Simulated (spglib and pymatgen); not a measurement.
# NaNiAsO4: a form to analyse

An unreduced description of a crystal follows.

```
CELL_PARAMETERS angstrom
      2.51300    -4.35264     0.00000
      0.00000     5.80352     8.89762
      2.51300    -1.45088    17.79523
ATOMIC_POSITIONS crystal
  As 0.49556 0.25602 0.14418
  As 0.23129 0.12389 0.40845
  Na 0.78882 0.40266 0.85092
  Na 0.93802 0.97726 0.70172
  Ni 0.69182 0.85416 0.94792
  Ni 0.03502 0.52576 0.60472
  O  0.80972 0.25586 0.17492
  O  0.91712 0.12406 0.37772
  O  0.63302 0.49506 0.69222
  O  0.46052 0.56606 0.51982
  O  0.26632 0.81386 0.03282
  O  0.62156 0.31902 0.01818
  O  0.10529 0.06089 0.53445
  O  0.09382 0.88486 0.86042
```

### Question
What is the symmetry of this crystal? Give space group, standard cell and sites.

### Answer
Trigonal, point group -3, Pearson symbol hR14; the primitive cell holds 14 atoms. Sites, in one of the equivalent choices of origin:

Space group R-3, hexagonal axes (No. 148); a = b = 5.026 Å, c = 26.693 Å, α = β = 90.00°, γ = 120.00°

```csv
atom,site,symmetry,x,y,z
Na,6c,3.,0.0000,0.0000,0.2127
Ni,6c,3.,0.0000,0.0000,0.3358
As,6c,3.,0.0000,0.0000,0.0661
O,6c,3.,0.0000,0.0000,0.1291
O,18f,1,0.3319,0.0087,0.2877
```

Coordinates from mp-558835 of the Materials Project (computed, not measured). Worked out with spglib and pymatgen to 0.01 Å.
